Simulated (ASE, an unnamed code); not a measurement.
# Convergence of a linear-scaling basis for C(111) slab, H on the bottom face (81 atoms)

Wanted: errors and times of a linear-scaling basis for C(111) slab, H on the bottom face (81 atoms). A setting counts as converged where the r.m.s. difference of forces stays under 1 % of the r.m.s. force.

Calculated with the unnamed code; Kohn-Sham DFT, PBEsol, PAW (set soft_2), plane waves.

## (1) Set-up

The cell holds 81 atoms: 72 C and 9 H. Cell: a = 7.567 Å, b = 7.567 Å, c = 19.783 Å, α = 90.0°, β = 90.0°, γ = 120.0°. It derives from C (diamond-structure). Diamond-structure C (a = 3.567 Å), (111) slab of 8 atomic planes, 3 x 3 surface cells, H on the broken bonds of the bottom face, 12 Å of vacuum; displaced by a Gaussian of 0.02 Å. Regions: slab, 72 atoms (72 C); hydrogen, 9 atoms (9 H). Vacuum lies along c.

Limits known from the start: Beside vacuum, support functions can miss their usual error bounds without a warning. The main run has no spin polarisation, so any moments at edges, vacancies or dangling bonds can't form in it. The electron count is odd and the run has no spin polarisation, so levels at the top are partly filled by construction. Sampling is at Γ alone, for a cell whose shortest periodic width is 7 Å.

## (2) Plane-wave single point

This run is the reference for what follows, at a cutoff of 420 eV.

Contents of input.yaml:

```yaml
crystal:
  lattice:
    - [7.56675, 0.0, 0.0]
    - [-3.78337, 6.553, 0.0]
    - [0.0, 0.0, 19.78308]
  atoms:
    - { symbol: C, position: [0.44636, 0.89411, 0.38407] }
    - { symbol: C, position: [0.33013, 0.99984, 0.35912] }
    - { symbol: C, position: [0.22441, 0.78093, 0.48824] }
    - { symbol: C, position: [0.44432, 0.89064, 0.46211] }
    - { symbol: C, position: [0.33256, 0.00113, 0.59333] }
    - { symbol: C, position: [0.22723, 0.78237, 0.56731] }
    - { symbol: C, position: [0.44776, 0.89072, 0.6976] }
    - { symbol: C, position: [0.32868, 0.99877, 0.67243] }
    - { symbol: C, position: [0.44828, 0.56098, 0.38455] }
    - { symbol: C, position: [0.33497, 0.66967, 0.35923] }
    - { symbol: C, position: [0.22241, 0.44312, 0.48916] }
    - { symbol: C, position: [0.44978, 0.55827, 0.4626] }
    - { symbol: C, position: [0.3298, 0.66445, 0.59252] }
    - { symbol: C, position: [0.22261, 0.44359, 0.56652] }
    - { symbol: C, position: [0.44587, 0.55737, 0.69658] }
    - { symbol: C, position: [0.33595, 0.6685, 0.66999] }
    - { symbol: C, position: [0.77819, 0.88863, 0.38473] }
    - { symbol: C, position: [0.66308, 0.99701, 0.35886] }
    - { symbol: C, position: [0.55408, 0.78218, 0.48788] }
    - { symbol: C, position: [0.77917, 0.89122, 0.46097] }
    - { symbol: C, position: [0.66928, 0.99927, 0.59166] }
    - { symbol: C, position: [0.55237, 0.7792, 0.56968] }
    - { symbol: C, position: [0.77586, 0.89142, 0.6973] }
    - { symbol: C, position: [0.66582, 0.9999, 0.67072] }
    - { symbol: C, position: [0.4408, 0.22403, 0.38458] }
    - { symbol: C, position: [0.32665, 0.33122, 0.35863] }
    - { symbol: C, position: [0.21684, 0.11225, 0.48806] }
    - { symbol: C, position: [0.44593, 0.21774, 0.46187] }
    - { symbol: C, position: [0.33431, 0.33275, 0.59253] }
    - { symbol: C, position: [0.22068, 0.10242, 0.56599] }
    - { symbol: C, position: [0.44563, 0.21985, 0.69627] }
    - { symbol: C, position: [0.33358, 0.33958, 0.66964] }
    - { symbol: C, position: [0.77856, 0.55759, 0.38412] }
    - { symbol: C, position: [0.66895, 0.6624, 0.3581] }
    - { symbol: C, position: [0.55446, 0.44578, 0.48733] }
    - { symbol: C, position: [0.78299, 0.55795, 0.46482] }
    - { symbol: C, position: [0.66603, 0.66779, 0.59353] }
    - { symbol: C, position: [0.55427, 0.43906, 0.56894] }
    - { symbol: C, position: [0.77853, 0.55573, 0.69802] }
    - { symbol: C, position: [0.66809, 0.66579, 0.67108] }
    - { symbol: C, position: [0.11675, 0.8927, 0.3858] }
    - { symbol: C, position: [0.99736, 0.99923, 0.35905] }
    - { symbol: C, position: [0.88808, 0.77744, 0.48683] }
    - { symbol: C, position: [0.11343, 0.88707, 0.46406] }
    - { symbol: C, position: [0.99836, 0.99784, 0.59258] }
    - { symbol: C, position: [0.88743, 0.77657, 0.56616] }
    - { symbol: C, position: [0.10989, 0.88809, 0.69609] }
    - { symbol: C, position: [0.00058, 0.0023, 0.67115] }
    - { symbol: C, position: [0.77769, 0.22458, 0.38554] }
    - { symbol: C, position: [0.66701, 0.33384, 0.35793] }
    - { symbol: C, position: [0.55633, 0.1108, 0.48612] }
    - { symbol: C, position: [0.78283, 0.2231, 0.46397] }
    - { symbol: C, position: [0.66212, 0.33313, 0.59419] }
    - { symbol: C, position: [0.55565, 0.11508, 0.56667] }
    - { symbol: C, position: [0.77972, 0.21416, 0.6979] }
    - { symbol: C, position: [0.66292, 0.32949, 0.67169] }
    - { symbol: C, position: [0.10789, 0.55476, 0.38645] }
    - { symbol: C, position: [0.99897, 0.67407, 0.36025] }
    - { symbol: C, position: [0.88687, 0.44234, 0.4889] }
    - { symbol: C, position: [0.11554, 0.56136, 0.46191] }
    - { symbol: C, position: [0.00215, 0.67201, 0.59283] }
    - { symbol: C, position: [0.89533, 0.45166, 0.56633] }
    - { symbol: C, position: [0.11105, 0.55352, 0.69771] }
    - { symbol: C, position: [0.99978, 0.66822, 0.66882] }
    - { symbol: C, position: [0.11038, 0.22207, 0.38324] }
    - { symbol: C, position: [0.00166, 0.33256, 0.36088] }
    - { symbol: C, position: [0.88445, 0.10859, 0.48858] }
    - { symbol: C, position: [0.1105, 0.21968, 0.46228] }
    - { symbol: C, position: [0.99985, 0.32861, 0.59206] }
    - { symbol: C, position: [0.8894, 0.11295, 0.56825] }
    - { symbol: C, position: [0.11131, 0.22076, 0.69372] }
    - { symbol: C, position: [3.0e-05, 0.33543, 0.67188] }
    - { symbol: H, position: [0.33478, 0.00023, 0.30362] }
    - { symbol: H, position: [0.33314, 0.6665, 0.30351] }
    - { symbol: H, position: [0.67401, 0.00619, 0.30391] }
    - { symbol: H, position: [0.33613, 0.33442, 0.30425] }
    - { symbol: H, position: [0.66452, 0.66712, 0.30229] }
    - { symbol: H, position: [0.0026, 0.99906, 0.30323] }
    - { symbol: H, position: [0.67139, 0.33688, 0.30301] }
    - { symbol: H, position: [1.0e-05, 0.66553, 0.30433] }
    - { symbol: H, position: [0.00251, 0.33399, 0.30416] }
kpoints:
  mp_grid: { grid: [1, 1, 1] }
hamiltonian:
  xc: pbesol
scf:
  occupations: { method: gaussian, width: 0.05 }
output:
  forces: true
  populations: true
  dos:
    method: { smearing: { sigma: 0.1 } }
    de: 0.1
    projected:
      site_lists:
        C: [C]
        H: [H]
        slab: [0, 1, 2, 3, 4, 5, 6, 7, 8, 9, 10, 11, 12, 13, 14, 15, 16, 17, 18, 19, 20, 21, 22, 23, 24, 25, 26, 27, 28, 29, 30, 31, 32, 33, 34, 35, 36, 37, 38, 39, 40, 41, 42, 43, 44, 45, 46, 47, 48, 49, 50, 51, 52, 53, 54, 55, 56, 57, 58, 59, 60, 61, 62, 63, 64, 65, 66, 67, 68, 69, 70, 71]
        hydrogen: [72, 73, 74, 75, 76, 77, 78, 79, 80]
  eigenvalues: true
  write_density: true
  write_potential: true
  volumetric_format: npy
```

Run with:

```sh
> dft run input.yaml --threads 8 --pin off --max-ram 15872MiB --backend cpu --events-out ev --progress --plain --runs-dir out
```

Numbers of over 12 decimals in the logs are rounded to 6 here.

The log of the run:

```text
Engine: dft, x86_64-unknown-linux-gnu
Pseudopotentials: kind: paw
Pseudopotential: C, paw, valence charge 4, recommended cutoff 420 eV (normal), C.paw
Pseudopotential: H, paw, valence charge 1, recommended cutoff 420 eV (normal), H.paw
[... 3 lines on functional and potentials left out ...]
Crystal: 81 atoms, lattice volume = 980.942 Å³
Basis set: ecut = 420 eV, 19243 PW (Γ), exchange–correlation on 108×108×270 points (8 copies of the dense FFT grid, shifted against one another)
Bands: 230, of which v1, the nominal top of the filled ones, is band 149 counted from 1 (148 counted from 0)
Symmetry: 1 space group operations
Space group: P1 (ITA 1), of the structure as read, at distance tolerance 9.9e-5 Å
k-points: 1
[... 6 lines on functional and potentials left out ...]
Initial density: superposition of atomic densities (neutral atoms: chi_scale 0, normalization atom), corrected by the library's trained network
Initial wavefunctions: pseudopotential atomic-orbital guess
Functional: x = pbesol(κ = 0.804, μ = 0.123457), c = pbesol(β = 0.046)
SCF iter   1: F=—  HF=-17869.198796 eV  |F-HF|=—  |Δ(HF+E_count)|=         —  Δρ=2.70e-2  dr2=6.55e1  ethr=1.77e-3  ⟨swp⟩=8.0  Hψ=1198  notcnv=0  defer=68
preconditioner: auto → LDOS  [metal: Δε(μ)=0.026 eV  Ē_g=15.663 eV  σ=0.050 eV  W_gap=0.28  n_scr=188 (ndim 8)  ℏωp=20.4 eV  f_vac=0.479  D(μ)=66.45/eV (n_scr^D=712)  β→1.0]
SCF iter   2: F=—  HF=-17868.249270 eV  |F-HF|=—  |Δ(HF+E_count)|=   9.50e-1  Δρ=1.86e-2  dr2=6.98e0  ethr=1.77e-3  ⟨swp⟩=4.0  Hψ=400  notcnv=0  defer=69
SCF iter   3: F=—  HF=-17867.842568 eV  |F-HF|=—  |Δ(HF+E_count)|=   4.07e-1  Δρ=1.06e-2  dr2=3.39e0  ethr=1.77e-3  ⟨swp⟩=3.0  Hψ=239  notcnv=0  defer=69
SCF iter   4: F=—  HF=-17867.761736 eV  |F-HF|=—  |Δ(HF+E_count)|=   8.08e-2  Δρ=7.15e-3  dr2=2.18e0  ethr=1.14e-3  ⟨swp⟩=2.0  Hψ=273  notcnv=0  defer=69
SCF iter   5: F=—  HF=-17867.695189 eV  |F-HF|=—  |Δ(HF+E_count)|=   6.65e-2  Δρ=5.78e-3  dr2=1.51e0  ethr=7.32e-4  ⟨swp⟩=3.0  Hψ=171  notcnv=0  defer=69
SCF iter   6: F=—  HF=-17867.624591 eV  |F-HF|=—  |Δ(HF+E_count)|=   7.06e-2  Δρ=4.55e-3  dr2=9.70e-1  ethr=5.09e-4  ⟨swp⟩=2.0  Hψ=170  notcnv=0  defer=69
SCF iter   7: F=—  HF=-17867.569123 eV  |F-HF|=—  |Δ(HF+E_count)|=   5.55e-2  Δρ=3.15e-3  dr2=4.52e-1  ethr=3.27e-4  ⟨swp⟩=3.0  Hψ=275  notcnv=0  defer=69
SCF iter   8: F=—  HF=-17867.541219 eV  |F-HF|=—  |Δ(HF+E_count)|=   2.79e-2  Δρ=2.66e-3  dr2=2.29e-1  ethr=1.52e-4  ⟨swp⟩=2.0  Hψ=287  notcnv=0  defer=69
SCF iter   9: F=—  HF=-17867.526136 eV  |F-HF|=—  |Δ(HF+E_count)|=   1.51e-2  Δρ=1.81e-3  dr2=1.16e-1  ethr=7.71e-5  ⟨swp⟩=3.0  Hψ=308  notcnv=0  defer=69
SCF iter  10: F=—  HF=-17867.516608 eV  |F-HF|=—  |Δ(HF+E_count)|=   9.53e-3  Δρ=1.38e-3  dr2=3.49e-2  ethr=3.90e-5  ⟨swp⟩=3.0  Hψ=214  notcnv=0  defer=69
[...]
SCF iter  18: F=—  HF=-17867.515502 eV  |F-HF|=—  |Δ(HF+E_count)|=   3.66e-5  Δρ=7.86e-5  dr2=9.02e-5  ethr=6.08e-8  ⟨swp⟩=2.0  Hψ=203  notcnv=0  defer=69
SCF iter  19: F=—  HF=-17867.515841 eV  |F-HF|=—  |Δ(HF+E_count)|=   3.39e-4  Δρ=6.23e-5  dr2=5.65e-5  ethr=3.04e-8  ⟨swp⟩=1.0  Hψ=230  notcnv=0  defer=69
SCF iter  20: F=—  HF=-17867.515846 eV  |F-HF|=—  |Δ(HF+E_count)|=   5.34e-6  Δρ=3.91e-5  dr2=2.56e-5  ethr=1.90e-8  ⟨swp⟩=2.0  Hψ=209  notcnv=0  defer=69
SCF iter  21: F=—  HF=-17867.515849 eV  |F-HF|=—  |Δ(HF+E_count)|=   2.17e-6  Δρ=2.34e-5  dr2=1.10e-5  ethr=8.63e-9  ⟨swp⟩=2.0  Hψ=233  notcnv=0  defer=69
SCF iter  22: F=—  HF=-17867.515850 eV  |F-HF|=—  |Δ(HF+E_count)|=   1.43e-6  Δρ=1.50e-5  dr2=5.58e-6  ethr=3.69e-9  ⟨swp⟩=2.0  Hψ=235  notcnv=0  defer=69
SCF iter  23: F=—  HF=-17867.515851 eV  |F-HF|=—  |Δ(HF+E_count)|=   9.53e-7  Δρ=1.10e-5  dr2=3.11e-6  ethr=1.88e-9  ⟨swp⟩=2.0  Hψ=162  notcnv=0  defer=69
SCF iter  24: F=—  HF=-17867.515851 eV  |F-HF|=—  |Δ(HF+E_count)|=   1.59e-7  Δρ=8.34e-6  dr2=1.55e-6  ethr=1.05e-9  ⟨swp⟩=2.0  Hψ=162  notcnv=0  defer=69
SCF iter  25: F=—  HF=-17867.515851 eV  |F-HF|=—  |Δ(HF+E_count)|=   5.20e-8  Δρ=5.28e-6  dr2=4.91e-7  ethr=5.23e-10  ⟨swp⟩=2.0  Hψ=202  notcnv=0  defer=69
SCF iter  26: F=—  HF=-17867.515851 eV  |F-HF|=—  |Δ(HF+E_count)|=   3.07e-7  Δρ=3.05e-6  dr2=1.38e-7  ethr=1.65e-10  ⟨swp⟩=2.0  Hψ=297  notcnv=0  defer=69
SCF iter  27: F=-17867.515852 eV  HF=-17867.515852 eV  |F-HF|=5.00e-9  |Δ(HF+E_count)|=   4.84e-7  Δρ=1.83e-6  dr2=5.62e-8  ethr=3.37e-11  ⟨swp⟩=29.0  Hψ=2992  notcnv=0
SCF 1 converged in 27 iterations: F = -17867.515852 eV  dr2 = 5.62e-8
  greatest PAW one-centre occupation: 0.653 electrons in one spin orbital (limit 2), on the C atom at site 70 (counted from 0), in its partial waves of l = 0
WARN: The output density's exchange-correlation potential varies sharply where the density is thin. Do not read a vacuum level from v_tot or v_xc, or from such a field of the output density. On a cell that repeats whose density bears no net charge and no dipole along the vacuum's axis use v_es (v_loc + v_h of the components); [...]
SCF converged after 27 iterations
Free energy (F): -17867.515852 eV
Harris-Foulkes:  -17867.515852 eV  (|F-HF|=5.00e-9)
Internal energy: -17867.373467 eV  (E = F + TS)
E sigma→0 (E₀):  -17867.444660 eV
Entropy (-TS):   -0.142385 eV (-1.758 meV/atom)
Fermi energy:    3.625169 eV
--- Per-component energies (eV) ---
  E_band       = -1679.365886
  E_kinetic    = 6730.555945
  E_local      = -179569.102911  (includes V_loc(G=0)·N_el)
  E_nonlocal   = 1936.106841
  E_hartree    = 87062.009226
  E_xc         = -3536.558918
  E_vxc        = -4405.684066  (∫ρ·V_xc dr)
  E_paw        = -6869.522343  (= ΣΔE_a)
  E_vpaw       = -495.261275  (= ΣTr[D̂ρ^β])
  E_aug_tail   = -0.011179  (compensation charges beyond the density's cutoff)
  E_ewald      = 76377.630636
  E_core_change = 1.519236  (= ΣΔE_core)
  E_smearing   = -0.142385  (= −TS)
  E_closure    = -0.000000  (closes the sum)
  Σ components = -17867.515852   (vs F -17867.515852, Δ=0.00e0)
--- Forces (eV/Å), atoms counted from 1 ---
  atom   1  C     -0.43005088    -1.36658502    -0.75398708
  atom   2  C      1.05557645     0.96325928     1.07193628
  atom   3  C      0.32705248    -0.12651514     0.47699678
  atom   4  C      0.23228922     0.15080121     0.10056537
  atom   5  C      1.11776017    -0.45487177    -1.45471191
  atom   6  C     -0.91800724    -0.90239444     0.04543299
  atom   7  C     -0.61388264    -0.56006607    -4.50547351
  atom   8  C      0.93197198     0.25755489     4.52614244
  atom   9  C     -0.42717560    -1.48529449    -0.91779978
  atom  10  C     -0.34139796    -0.03786756     1.35280354
  atom  11  C      0.17524828     0.56274814    -1.19545992
  atom  12  C     -1.50248605    -0.12069745     0.31639915
  atom  13  C      0.35317766     0.62648707    -0.48510010
  atom  14  C      0.02698183    -0.30578511     0.42491965
[...]
atom  80  H     -0.03294432     0.26028461    -0.08622895
  atom  81  H     -0.10058938     0.09121253     0.26279224
  max |Σ_I F_I| component: 1.16e-4 eV/Å
--- Band table (eV) ---
  k-point 0: bands = ["-18.3762", "-17.1810", "-15.8389", "-15.7420", [... 214 levels ...], "11.6978", "11.7721", "11.8150", "11.8412", "11.8621", "11.8732", "11.9461", "11.9916", "12.0126", "12.0413", "12.0875", "12.1806"]
--- Löwdin populations: 81 sites ---
  site symbol       q [e]
     0      C      3.9596
     1      C      4.1411
     2      C      3.9825
[...]
80      H      0.8461
  spilling = 0.004800 (of n_electrons = 297.000000)
```

It took 14 s on 8 threads of Intel Xeon Platinum 8259CL at 2.50GHz (Skylake/Cascade Lake), shared host; peak memory 1.1 GiB; 89 s of CPU time.

The column dr2 measures how far the density is from self-consistency, as an energy; F and HF (Harris–Foulkes) agree once it is small.

The program notes that the exchange-correlation potential is rough where the density is thin.

Numbers from this run:

```
free energy                             : -17867.5159 eV
free energy per atom                    : -220.5866 eV/atom
SCF cycles                              : 27
r.m.s. force component                  : 1.547 eV/Å
longest force                           : 5.671 eV/Å
Fermi energy                            : 3.625 eV
levels partly filled by over 2 per cent : 7
spilling of the projection              : 0.0048
```

Neighbours are counted within 1.85 Å (C-C), 1.34 Å (C-H).

Length of the force by element and coordination:

```csv
element,coordination,atoms,mean length of the force (eV/Å),spread,least,most
C,all,72,2.50,1.34,0.295,5.67
C,3,9,4.35,0.176,4.02,4.59
C,4,63,2.24,1.22,0.295,5.67
H,all,9,0.448,0.270,0.197,1.05
```

Löwdin charges by element and coordination (they lack the spilled electrons, 0.018 e an atom on average):

```csv
element,coordination,atoms,mean charge (e),spread,least,most
C,all,72,-7.0e-4,0.0557,-0.150,0.067
C,3,9,0.0145,0.0229,-0.0104,0.067
C,4,63,-0.0029,0.0586,-0.150,0.0553
H,all,9,0.164,0.0057,0.154,0.173
```

By region:

```csv
region,atoms,mean length of the force (eV/Å)
slab,72,2.50
hydrogen,9,0.447
```

States in the cell by windows of 1 eV, zero at the Fermi level; the larger projections on atomic orbitals stand beside the total:

```csv
from (eV),to (eV),total,slab,C p,C s
-18,-17,2.5,2.5,0.7,1.8
-17,-16,12.0,11.7,5.0,6.7
-16,-15,1.7,1.7,0.7,1.0
-15,-14,22.3,22.1,9.3,12.8
-14,-13,5.7,5.2,3.1,2.1
-13,-12,8.3,8.3,5.9,2.3
-12,-11,21.3,20.8,13.8,7.0
-11,-10,12.6,12.0,8.8,3.2
-10,-9,33.4,32.3,26.8,5.6
-9,-8,6.9,6.8,5.8,1.0
-8,-7,23.8,22.8,19.2,3.6
-7,-6,23.5,22.2,21.8,0.5
-6,-5,30.5,29.0,28.4,0.7
-5,-4,12.9,12.6,12.4,0.2
-4,-3,24.0,23.2,22.6,0.6
-3,-2,9.2,9.1,9.1,0.0
-2,-1,4.0,4.0,4.0,0.0
-1,0,16.3,16.1,14.4,1.7
0,1,5.7,5.5,5.0,0.6
1,2,0.3,0.1,0.1,0.0
2,3,1.7,0.4,0.3,0.1
3,4,12.1,9.3,5.3,3.9
4,5,16.4,7.6,5.0,2.5
```

Between -23 and -18 eV lie 29 more states.

The levels nearest the highest filled one (over half full), pooled over k-points and spins:

```csv
level less the highest filled one (eV),occupation
-0.695,2
-0.456,2
-0.0768,1.99
-0.0399,1.87
-0.0139,1.57
0,1.31
0.0166,0.941
0.0286,0.679
0.0371,0.513
0.0677,0.129
0.197,0
2.14,0
```

Planar average of the electrostatic potential energy along the normal, with the Fermi level as zero, after a running mean with a triangular window 4 Å wide at its base:

```csv
height (Å),potential energy (eV)
0.0,4.12
0.6,3.93
1.2,3.73
1.6,3.58
2.2,3.39
2.8,3.19
3.4,2.97
4.0,2.66
4.5,2.02
5.0,1.17
5.6,-1.26
6.2,-4.92
6.7,-8.46
7.3,-11.10
7.9,-12.06
8.4,-12.17
8.9,-12.20
9.5,-12.13
10.1,-12.02
10.7,-11.95
11.3,-11.89
11.7,-11.81
12.3,-11.59
12.9,-11.10
13.5,-9.58
14.1,-6.25
14.7,-1.90
15.1,1.23
15.7,4.10
16.3,5.05
16.9,5.07
17.4,4.90
18.0,4.71
18.5,4.57
19.1,4.37
19.6,4.17
```

Electrostatic potential energy in the ca plane at fractional y = 0.000, with atoms of C and H within 0.2 Å of it. With pseudopotentials it is smooth inside the atoms' cores, unlike the true potential.

Ten even steps from '0' (-58 eV) to '9' (9 eV), each cell a mean:
```
99999999999999985640168999999973027401699999
99999999999999999886688988889987678867899999
99999999999999999998878887788888889988889999
99999999999999999998878887778887889988789999
99999999999999999887788888888887678877899999
99999999999999985651268999899973037512799999
99999999999999982430058999999971016300699999
99999999999999987752378998899984247523799999
99999999999999999987788888889988789877899999
99999999999999999998778887778888899988789999
99999999999999999998778887788888889988899999
99999999999999998875688988889987568766899999
99999999999999983540168999999972016401699999
99999999999999983430058999999972016300599999
99999999999999998864478988889886458744799999
99999999999999999988778888788877889888899999
99999999999999999998778887778877899988889999
99999999999999999988788888888887789888899999
99999999999999987763478998889985357634799999
99999999999999972430058999999971016300599999
```
Columns run along c (16.0 Å, from fractional 0.00 to 0.81 of the cell; values clipped at the 3rd and 97th percentile), rows up along a (7.6 Å). Atoms in or near the plane, at fractional coordinates: C at (0.36, 0.33), C at (0.59, 0.33), C at (0.67, 0.33), C at (0.36, 0.66), C at (0.59, 0.67), C at (0.67, 0.67), C at (0.36, 0.00), C at (0.59, 0.00), C at (0.67, 0.00), H at (0.30, 0.33), H at (0.30, 0.67), H at (0.30, 0.00).

Valence density in the ca plane at fractional y = 0.000, with atoms of C and H within 0.2 Å of it. It is the smooth field of the valence electrons, not physical close to the nuclei.

Ten even steps from '0' (0.0 e/Å³) to '9' (1.9 e/Å³), each cell a mean:
```
00000000000000014679851001100137976798410000
00000000000000001235642113321135642356410000
00000000000000000012432236742234311124320000
00000000000000000012332246742234311124321000
00000000000000001124532123321135632355410000
00000000000000014678841001110137975688410000
00000000000000017999851000000137997898410000
00000000000000002468841011110136865688410000
00000000000000000124542124421134422245420000
00000000000000000012442247842223210123321000
00000000000000000013442235632124311124320000
00000000000000001246641112211135643356410000
00000000000000016889851000100137986798410000
00000000000000016899951000000137987798410000
00000000000000002347741112211136754477410000
00000000000000000113542124532235421234320000
00000000000000000012432236742234311123320000
00000000000000000123442124532235421234310000
00000000000000002457741011111137864577410000
00000000000000017999851000000137997898410000
```
Columns run along c (16.0 Å, from fractional 0.00 to 0.81 of the cell), rows up along a (7.6 Å). Atoms in or near the plane, at fractional coordinates: C at (0.36, 0.33), C at (0.59, 0.33), C at (0.67, 0.33), C at (0.36, 0.66), C at (0.59, 0.67), C at (0.67, 0.67), C at (0.36, 0.00), C at (0.59, 0.00), C at (0.67, 0.00), H at (0.30, 0.33), H at (0.30, 0.67), H at (0.30, 0.00).

Mean Löwdin charges: C -0.00, H +0.16 e (they miss 0.48 % of the electrons, so they add up to more than the cell's charge). Charges this small depend on the projection, at times even in sign. Within 0.4 eV of the Fermi level the largest share is C p (87 % of the projected weight). The potential slopes across the vacuum by 0.34 eV/Å: the slab bears a dipole, and with periodic images along the normal there is no flat vacuum level to read.

(Continued in part 2 of 2.)

[Logs are printed without paths, hosts, clocks, repeated set-up lines and the standing remarks that a program may print on its own settings, such as how far it seeks lower states.]

[Hosts, paths, dates, database ids (printed as entryN), source tags and the programs' standing remarks are cut or masked in the printed files.]
